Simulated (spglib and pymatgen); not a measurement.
This cell was written in a non-standard basis with a shifted origin.

```
CELL_PARAMETERS angstrom
     -4.35821     0.45300    -7.64396
     13.23674    -0.65699   -12.66370
    -15.27361    -1.64545     8.61075
ATOMIC_POSITIONS crystal
  B  0.55135 0.08562 0.88738
  B  0.21802 0.08562 0.27638
  B  0.55135 0.08562 0.27638
  B  0.21802 0.08562 0.88738
  Co 0.88469 0.58562 0.46948
  Co 0.38469 0.58562 0.69428
  Co 0.21802 0.08562 0.08188
  Co 0.38469 0.08562 0.80528
  Co 0.88469 0.58562 0.30528
  Co 0.38469 0.58562 0.46948
  Co 0.38469 0.58562 0.30528
  Co 0.55135 0.08562 0.08188
  Co 0.88469 0.58562 0.69428
  Co 0.38469 0.58562 0.08188
  Co 0.88469 0.58562 0.85848
  Co 0.38469 0.08562 0.58188
  Co 0.55135 0.08562 0.47088
  Co 0.38469 0.08562 0.19428
  Co 0.38469 0.08562 0.96948
  Co 0.21802 0.08562 0.47088
  Co 0.88469 0.58562 0.08188
  Co 0.38469 0.58562 0.85848
  Co 0.55135 0.08562 0.69288
  Co 0.21802 0.08562 0.69288
  Co 0.38469 0.08562 0.35848
  Nd 0.88469 0.08562 0.27698
  Nd 0.88469 0.08562 0.08188
  Nd 0.88469 0.08562 0.69028
  Nd 0.88469 0.08562 0.47348
  Nd 0.88469 0.08562 0.88678
```

**Question.** Determine the space group and list the independent atoms.

**Answer.** Hexagonal, point group 6/mmm, Pearson symbol hP30; the primitive cell holds 30 atoms. Sites, in one of the equivalent choices of origin:

Space group P6/mmm (No. 191); a = b = 5.087 Å, c = 17.611 Å, α = β = 90.00°, γ = 120.00°

| atom | site | symmetry | x | y | z |
|---|---|---|---|---|---|
| Nd | 1b | 6/mmm | 0.0000 | 0.0000 | 0.5000 |
| Nd | 2e | 6mm | 0.0000 | 0.0000 | 0.1084 |
| Nd | 2e | 6mm | 0.0000 | 0.0000 | 0.3049 |
| Co | 2d | -6m2 | 0.3333 | 0.6667 | 0.5000 |
| Co | 4h | 3m. | 0.3333 | 0.6667 | 0.1110 |
| Co | 6i | 2mm | 0.5000 | 0.5000 | 0.2234 |
| Co | 6i | 2mm | 0.5000 | 0.5000 | 0.3876 |
| Co | 3f | mmm | 0.0000 | 0.5000 | 0.0000 |
| B | 4h | 3m. | 0.3333 | 0.6667 | 0.3055 |

The structure is the DFT-relaxed one (GGA, GGA+U or r2SCAN) of Materials Project entry mp-505807. Worked out with spglib and pymatgen to 0.01 Å.
